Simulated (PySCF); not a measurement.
Gas-phase reaction: 3 CH₂FCF₃ + 4 CH₂ ⇌ 4 CF₃ + 2 C₃H₇ (i-propyl)

Energies from PySCF, thermal terms from the rigid-rotor harmonic-oscillator model, ideal gas at 1 bar. † marks an energy on the PBE0/def2-TZVP geometry and frequencies; other levels use their own. MP2 freezes the core. 6-31G* has spherical d functions here. Open shells (unrestricted): CH₂ (multiplicity 3), CF₃ (multiplicity 2), C₃H₇ (i-propyl) (multiplicity 2); the rest are closed-shell singlets. B3LYP is the form with VWN-RPA correlation. MP2 isn't extrapolated to the basis-set limit; its ΔH°(298 K) is -521.3 kJ in def2-SVP and -521.0 kJ in def2-TZVPP. The harmonic model lacks anharmonicity and excited electronic states, which grow with temperature; levels with a mode under 35 cm⁻¹ are left out. Internal rotation in CH₂FCF₃, C₃H₇ (i-propyl) is treated as a harmonic vibration of one conformer, which makes the entropy rough.

| level | ΔE electronic, kJ | ΔH°(298 K), kJ | ΔS°(298 K), J/K | ΔG°(1600 K), kJ |
|---|---|---|---|---|
| B3LYP/6-31G* | -651 | -613 | -88 | -442 |
| B3LYP/def2-TZVP† | -634 | -596 | -84 | -432 |
| BLYP/def2-TZVP† | -665 | -626 | -84 | -463 |
| HF/6-31G* | -353 | -313 | -90 | -137 |
| M06-2X/def2-TZVP† | -554 | -516 | -84 | -352 |
| MP2/def2-SVP† | -560 | -521 | -84 | -358 |
| PBE/def2-SVP | -696 | -660 | -88 | -491 |
| PBE0/def2-QZVP† | -639 | -600 | -84 | -437 |
| r2SCAN/def2-TZVP† | -616 | -578 | -84 | -414 |
| ωB97M-V/def2-TZVP† | -579 | -541 | -84 | -377 |
| ωB97X-V/def2-TZVP† | -632 | -593 | -84 | -430 |
ΔH° is lowest at PBE/def2-SVP and highest at HF/6-31G*. No reference value is set beside these.
